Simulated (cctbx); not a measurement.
## A crystallographic session in cctbx: AgTeMo

Library: cctbx 2025.11. The data are simulated by the first script.

## 1. Simulate the data

run.py:

```python
from cctbx import adptbx, crystal, miller, sgtbx, xray
from cctbx.array_family import flex
from iotbx.shelx import hklf
from scitbx import matrix
import scitbx.random

cs = crystal.symmetry(unit_cell=(7.911, 3.884, 9.34, 90, 124.66, 90), space_group_symbol='Hall: -P 2yc')  # P2/c
atoms = [  # label, site, U (iso, or U11 U22 U33 U12 U13 U23 in A^2), occupancy
    ("Te1", (0.1741, 0.0103, 0.699), 0.0146, 1),
    ("Ag1", (0, 0.4998, 0.25), 0.0140, 1),
    ("Ag2", (0.5, 0, 0.5), 0.0155, 1),
    ("Mo1", (0.666, 0.4997, 0.9387), 0.0145, 1),
]
xs = xray.structure(crystal_symmetry=cs)
for label, site, u, occ in atoms:
    u = adptbx.u_cif_as_u_star(cs.unit_cell(), u) if isinstance(u, tuple) else u
    xs.add_scatterer(xray.scatterer(label, site=site, u=u, occupancy=occ))
xs.set_inelastic_form_factors(0.71073, "sasaki")
xs.show_summary()
p1 = xs.expand_to_p1()
ms = miller.build_set(p1, anomalous_flag=True, d_min=0.7)
flex.set_random_seed(619617)
scitbx.random.set_random_seed(619617)
ms = ms.select(flex.random_double(ms.size()) < 0.5)
i = ms.structure_factors_from_scatterers(p1, algorithm="direct").f_calc().as_intensity_array().data()
i = i * 40000 / flex.max(i)
sig = flex.sqrt(i + flex.pow2(0.04 * i) + 4 ** 2)
noise = scitbx.random.variate(scitbx.random.normal_distribution())(i.size())
data = ms.array(data=i + sig * noise, sigmas=sig).set_observation_type_xray_intensity()
with open("data.hkl", "w") as f:
    data.export_as_shelx_hklf(f)
print("reflections written:", data.size(), " <I/sigma> = %.1f" % flex.mean(data.data() / data.sigmas()))
for h, a, b in list(data.sort("data"))[:12]:
    print("%4d%4d%4d %9.1f %7.1f" % (h + (a, b)))
```

```console
$ python run.py
```

```text
Number of scatterers: 4
At special positions: 2
Unit cell: (7.911, 3.884, 9.34, 90, 124.66, 90)
Space group: P 1 2/c 1 (No. 13)
reflections written: 1432  <I/sigma> = 7.2
   2  -1  -2   41046.2  1612.5
   2   1  -2   39697.1  1612.5
  -1   0  -2   37098.7  1556.9
   0   2   0   30397.2  1263.3
   3   1   0   29053.7  1225.0
   4   0  -4   24061.5   955.2
  -1   2  -2   23039.0   881.4
  -1   1   4   23016.3   914.7
  -1  -1   4   22740.1   914.7
   1  -2   2   22541.3   881.4
   1  -1  -4   21782.1   914.7
   1   1  -4   20518.1   914.7
```

It took 0.23 s on 1 thread of Arm Neoverse V2 (shared host), peak memory 0.07 GiB.

## 2. Refinement (right model, isotropic)

run.py:

```python
import math
from cctbx import adptbx, crystal, maptbx, sgtbx, xray
from cctbx.array_family import flex
from cctbx.xray import observations
from iotbx.shelx import hklf
from scitbx.lstbx import normal_eqns_solving
from smtbx import absolute_structure, utils
from smtbx.refinement import constraints, least_squares

cs = crystal.symmetry(unit_cell=(7.911, 3.884, 9.34, 90, 124.66, 90), space_group_symbol='Hall: -P 2yc')  # P2/c
atoms = [  # label, site, U (iso, or U11 U22 U33 U12 U13 U23 in A^2), occupancy
    ("Te1", (0.1865, 0.02, 0.7082), 0.0200, 1),
    ("Ag1", (0, 0.4959, 0.25), 0.0200, 1),
    ("Ag2", (0.5, 0, 0.5), 0.0200, 1),
    ("Mo1", (0.6559, 0.491, 0.9281), 0.0200, 1),
]
xs = xray.structure(crystal_symmetry=cs)
for label, site, u, occ in atoms:
    u = adptbx.u_cif_as_u_star(cs.unit_cell(), u) if isinstance(u, tuple) else u
    xs.add_scatterer(xray.scatterer(label, site=site, u=u, occupancy=occ))
xs.set_inelastic_form_factors(0.71073, "sasaki")
raw = hklf.reader(file_name="data.hkl").as_miller_arrays(crystal_symmetry=cs, anomalous=True)[0]
merged = raw.eliminate_sys_absent().merge_equivalents()
fo2 = merged.array().set_observation_type_xray_intensity()
print("Rint %.3f, %d unique reflections to %.2f A" % (merged.r_int(), fo2.size(), fo2.d_min()))
for sc in xs.scatterers():
    sc.flags.set_grad_site(True)
    sc.flags.set_grad_u_aniso(sc.flags.use_u_aniso())
    sc.flags.set_grad_u_iso(sc.flags.use_u_iso())
obs = fo2.as_xray_observations()
extra = {}
rep = constraints.reparametrisation(xs, [], utils.connectivity_table(xs), **extra)
ls = least_squares.crystallographic_ls(obs, rep, weighting_scheme=least_squares.mainstream_shelx_weighting(a=0, b=0))
print("cycle     R1     wR2    GooF  max shift (A)")
for cycle in range(8):
    ls.build_up()
    r1, wr2, goof = ls.r1_factor(cutoff_factor=2)[0], ls.wR2(), ls.goof()
    old = xs.sites_cart()
    normal_eqns_solving.levenberg_marquardt_iterations(ls, n_max_iterations=3, tau=1e-06, step_threshold=1e-7)
    big = flex.max((xs.sites_cart() - old).norms())
    print("%4d %7.4f %7.4f %7.3f %9.5f" % (cycle + 1, r1, wr2, goof, big))
    ls.build_up(objective_only=True)
    if abs(ls.wR2() - wr2) < 5e-5 and big < 5e-4:
        break
ls.build_up()
print("final R1 %.4f wR2 %.4f GooF %.3f  parameters %d  data/parameter %.1f" % (ls.r1_factor(cutoff_factor=2)[0], ls.wR2(), ls.goof(), ls.n_parameters, fo2.size() / ls.n_parameters))
cov = ls.covariance_matrix_and_annotations()
su = dict(zip(cov.annotations, (math.sqrt(max(v, 0)) for v in cov.matrix.matrix_packed_u_diagonal())))
a2 = cs.unit_cell().reciprocal_parameters()[0] ** -2
print("atom        x        y        z      Ueq    occ   su(xyz)  su(Uiso or U11)")
for sc in xs.scatterers():
    s = max(su.get(sc.label + k, 0) for k in (".x", ".y", ".z"))
    npd = "" if sc.is_positive_definite_u(cs.unit_cell()) else "  NPD"
    print("%-5s %8.5f %8.5f %8.5f %8.4f %6.3f %8.5f %7.4f%s" % ((sc.label,) + sc.site + (sc.u_iso_or_equiv(cs.unit_cell()), sc.occupancy, s, su.get(sc.label + ".uiso", su.get(sc.label + ".u11", 0) * a2), npd)))
fo = fo2.f_sq_as_f()
fc = fo.structure_factors_from_scatterers(xs, algorithm="direct").f_calc()
diff = fo.f_obs_minus_f_calc(1 / math.sqrt(ls.scale_factor()), fc).average_bijvoet_mates()
m = diff.fft_map(symmetry_flags=maptbx.use_space_group_symmetry, resolution_factor=0.25).apply_volume_scaling()
print("difference map: max %.2f min %.2f rms %.2f" % (m.statistics().max(), m.statistics().min(), m.statistics().sigma()))
peaks = m.peak_search(parameters=maptbx.peak_search_parameters(min_distance_sym_equiv=0.6, max_clusters=6)).all()
near = xs.closest_distances(peaks.sites(), distance_cutoff=4)
sps = cs.special_position_settings(min_distance_sym_equiv=0.5)
for k, (x, h) in enumerate(zip(peaks.sites(), peaks.heights())):
    ss = sps.site_symmetry(x)
    print("Q%-3d %7.4f %7.4f %7.4f %4d %7.2f  %.2f A from %s" % ((k + 1,) + tuple(t % 1 for t in ss.exact_site()) + (ss.multiplicity(), h, near.smallest_distances[k], xs.scatterers()[near.i_seqs[k]].label)))
```

```console
$ python run.py
```

```text
Rint 0.031, 663 unique reflections to 0.70 A
cycle     R1     wR2    GooF  max shift (A)
   1  0.5249  0.8392  12.452   0.09409
   2  0.0235  0.0674   1.000   0.00004
final R1 0.0235 wR2 0.0674 GooF 1.000  parameters 11  data/parameter 60.3
atom        x        y        z      Ueq    occ   su(xyz)  su(Uiso or U11)
Te1    0.17409  0.01038  0.69893   0.0146  1.000  0.00007  0.0001
Ag1    0.00000  0.49977  0.25000   0.0139  1.000  0.00013  0.0001
Ag2    0.50000  0.00000  0.50000   0.0156  1.000  0.00000  0.0001
Mo1    0.66594  0.49986  0.93867   0.0145  1.000  0.00012  0.0001
difference map: max 1.33 min -1.15 rms 0.36
Q1    0.3946  0.2413  0.8921    4    1.39  1.28 A from Ag2
Q2    0.0055  0.3555  0.5165    4    1.30  1.97 A from Te1
Q3    0.4405  0.3797  0.7055    4    1.24  1.20 A from Mo1
Q4    0.1090  0.3234  0.8711    4    1.22  1.18 A from Ag1
Q5    0.4161  0.0628  0.3881    4    1.15  0.90 A from Ag2
Q6    0.3089  0.1530  0.6738    4    1.09  1.34 A from Te1
```

Time: 0.36 s.

## 3. Refinement (right model, anisotropic)

run.py, as its changes from the last script of this kind:

```diff
@@ -12,4 +12,4 @@
-    ("Te1", (0.1865, 0.02, 0.7082), 0.0200, 1),
-    ("Ag1", (0, 0.4959, 0.25), 0.0200, 1),
-    ("Ag2", (0.5, 0, 0.5), 0.0200, 1),
-    ("Mo1", (0.6559, 0.491, 0.9281), 0.0200, 1),
+    ("Te1", (0.17409, 0.01038, 0.69893), 0.0146, 1),
+    ("Ag1", (0, 0.49977, 0.25), 0.0139, 1),
+    ("Ag2", (0.5, 0, 0.5), 0.0156, 1),
+    ("Mo1", (0.66594, 0.49986, 0.93867), 0.0145, 1),
@@ -21,0 +22 @@
+xs.convert_to_anisotropic()
```

```console
$ python run.py
```

```text
Rint 0.031, 663 unique reflections to 0.70 A
cycle     R1     wR2    GooF  max shift (A)
   1  0.0235  0.0674   1.014   0.00008
   2  0.0234  0.0670   1.008   0.00000
final R1 0.0234 wR2 0.0670 GooF 1.008  parameters 29  data/parameter 22.9
atom        x        y        z      Ueq    occ   su(xyz)  su(Uiso or U11)
Te1    0.17409  0.01039  0.69894   0.0146  1.000  0.00007  0.0002
Ag1    0.00000  0.49977  0.25000   0.0139  1.000  0.00013  0.0003
Ag2    0.50000  0.00000  0.50000   0.0156  1.000  0.00000  0.0003
Mo1    0.66595  0.49986  0.93867   0.0145  1.000  0.00013  0.0002
difference map: max 1.28 min -1.10 rms 0.36
Q1    0.0035  0.3529  0.5174    4    1.33  1.97 A from Te1
Q2    0.3982  0.2428  0.8909    4    1.25  1.28 A from Ag2
Q3    0.0450  0.1330  0.1642    4    1.25  1.04 A from Te1
Q4    0.4401  0.3852  0.7081    4    1.20  1.21 A from Mo1
Q5    0.2634  0.1129  0.6971    4    1.19  0.82 A from Te1
Q6    0.1128  0.1526  0.8085    4    1.17  1.47 A from Te1
```

Time: 0.35 s.

## 4. Refinement

run.py, as its changes from the last script of this kind:

```diff
@@ -12,4 +12,4 @@
-    ("Te1", (0.17409, 0.01038, 0.69893), 0.0146, 1),
-    ("Ag1", (0, 0.49977, 0.25), 0.0139, 1),
-    ("Ag2", (0.5, 0, 0.5), 0.0156, 1),
-    ("Mo1", (0.66594, 0.49986, 0.93867), 0.0145, 1),
+    ("Te1", (0.0221, -0.1007, 0.7378), 0.0200, 1),
+    ("Ag1", (0, 0.3993, 0.25), 0.0200, 1),
+    ("Ag2", (0.5, 0, 0.5), 0.0200, 1),
+    ("Mo1", (0.6926, 0.4818, 0.9387), 0.0200, 1),
@@ -22 +21,0 @@
-xs.convert_to_anisotropic()
@@ -36 +35 @@
-for cycle in range(8):
+for cycle in range(10):
@@ -40 +39 @@
-    normal_eqns_solving.levenberg_marquardt_iterations(ls, n_max_iterations=3, tau=1e-06, step_threshold=1e-7)
+    normal_eqns_solving.levenberg_marquardt_iterations(ls, n_max_iterations=3, tau=0.0001, step_threshold=1e-7)
```

```console
$ python run.py
```

```text
Rint 0.031, 663 unique reflections to 0.70 A
cycle     R1     wR2    GooF  max shift (A)
   1  0.9060  0.9886  14.670   0.41406
   2  0.8078  0.9650  14.319   0.08148
   3  0.8000  0.9605  14.252   0.01562
   4  0.7991  0.9601  14.246   0.02996
   5  0.7977  0.9594  14.236   0.03588
   6  0.7966  0.9587  14.226   0.03694
   7  0.7966  0.9580  14.215   0.01995
   8  0.7979  0.9579  14.215   0.00787
   9  0.7980  0.9577  14.211   0.00247
  10  0.7979  0.9577  14.211   0.00061
final R1 0.7980 wR2 0.9577 GooF 14.211  parameters 11  data/parameter 60.3
atom        x        y        z      Ueq    occ   su(xyz)  su(Uiso or U11)
Te1    0.00697 -0.04088  0.74061   0.0001  1.000  0.01111  0.0078
Ag1    0.00000  0.49768  0.25000   0.0001  1.000  0.01241  0.0153
Ag2    0.50000  0.00000  0.50000   0.0001  1.000  0.00000  0.0152
Mo1    0.68357  0.50078  0.96115   0.0001  1.000  0.00904  0.0131
difference map: max 1532.61 min -382.18 rms 107.42
Q1    0.0000  0.5002  0.2500    2 1601.28  0.01 A from Ag1
Q2    0.5000  0.0000  0.0000    2 1574.82  0.00 A from Ag2
Q3    0.1770  0.9996  0.2017    4 1240.70  1.59 A from Te1
Q4    0.3275  0.5001  0.0519    4 1176.88  0.10 A from Mo1
Q5    0.0000  0.0169  0.2500    2  374.57  0.16 A from Te1
Q6    0.1552  0.0009  0.0966    4  340.88  2.24 A from Te1
```

Time: 0.72 s.

This run holds a fault made on purpose: start far from the minimum.

## 5. Refinement

run.py, as its changes from the last script of this kind:

```diff
@@ -12,4 +12,4 @@
-    ("Te1", (0.0221, -0.1007, 0.7378), 0.0200, 1),
-    ("Ag1", (0, 0.3993, 0.25), 0.0200, 1),
-    ("Ag2", (0.5, 0, 0.5), 0.0200, 1),
-    ("Mo1", (0.6926, 0.4818, 0.9387), 0.0200, 1),
+    ("Te1", (0.17409, 0.01038, 0.69893), 0.0146, 1),
+    ("Ag1", (0, 0.49977, 0.25), 0.0139, 1),
+    ("Ag2", (0.5, 0, 0.5), 0.0156, 1),
+    ("Mo1", (0.66594, 0.49986, 0.93867), 0.0145, 1),
@@ -21,0 +22 @@
+xs.convert_to_anisotropic()
@@ -23 +24 @@
-merged = raw.eliminate_sys_absent().merge_equivalents()
+merged = raw.eliminate_sys_absent().resolution_filter(d_min=2).merge_equivalents()
@@ -35 +36 @@
-for cycle in range(10):
+for cycle in range(12):
@@ -39 +40 @@
-    normal_eqns_solving.levenberg_marquardt_iterations(ls, n_max_iterations=3, tau=0.0001, step_threshold=1e-7)
+    normal_eqns_solving.levenberg_marquardt_iterations(ls, n_max_iterations=3, tau=1e-06, step_threshold=1e-7)
```

```console
$ python run.py
```

```text
Rint 0.018, 26 unique reflections to 2.00 A
cycle     R1     wR2    GooF  max shift (A)
   1  0.0208  0.0683   0.000   0.00409
   2  0.0006  0.0128   0.000   0.00000
final R1 0.0006 wR2 0.0128 GooF 0.000  parameters 29  data/parameter 0.9
RuntimeError: scitbx Error:  SCITBX_ASSERT(!cholesky.failure) failure in index: 26
```

Time: 0.37 s.

This run holds a fault made on purpose: data cut at low resolution.

## 6. Refinement

run.py, as its changes from the last script of this kind:

```diff
@@ -15 +15 @@
-    ("Mo1", (0.66594, 0.49986, 0.93867), 0.0145, 1),
+    ("Y1", (0.66594, 0.49986, 0.93867), 0.0145, 1),
@@ -24 +24 @@
-merged = raw.eliminate_sys_absent().resolution_filter(d_min=2).merge_equivalents()
+merged = raw.eliminate_sys_absent().merge_equivalents()
```

```console
$ python run.py
```

```text
Rint 0.031, 663 unique reflections to 0.70 A
cycle     R1     wR2    GooF  max shift (A)
   1  0.0973  0.2750   4.138   0.00342
   2  0.0465  0.1454   2.187   0.00011
final R1 0.0465 wR2 0.1453 GooF 2.187  parameters 29  data/parameter 22.9
atom        x        y        z      Ueq    occ   su(xyz)  su(Uiso or U11)
Te1    0.17413  0.01070  0.69918   0.0139  1.000  0.00016  0.0004
Ag1    0.00000  0.49979  0.25000   0.0126  1.000  0.00028  0.0006
Ag2    0.50000  0.00000  0.50000   0.0143  1.000  0.00000  0.0006
Y1     0.66581  0.49985  0.93896   0.0072  1.000  0.00027  0.0005
difference map: max 6.87 min -1.71 rms 0.75
Q1    0.3156  0.5043  0.0725    4    6.94  0.23 A from Y1
Q2    0.1654  0.0031  0.1710    4    3.71  0.24 A from Te1
Q3    0.5000  0.0000  0.0000    2    3.46  0.00 A from Ag2
Q4    0.0000  0.5000  0.2500    2    2.62  0.00 A from Ag1
Q5    0.0427  0.1272  0.1641    4    1.56  1.04 A from Te1
Q6    0.2791  0.1291  0.6897    4    1.51  1.00 A from Te1
```

Run time: 0.38 s on 1 thread of Arm Neoverse V2, on a shared host, peak memory 0.09 GiB.

This run holds a fault made on purpose: wrong element: Y1 is Mo.

[Logs are printed without paths, hosts, clocks, repeated set-up lines and the standing remarks that a program may print on its own settings, such as how far it seeks lower states.]
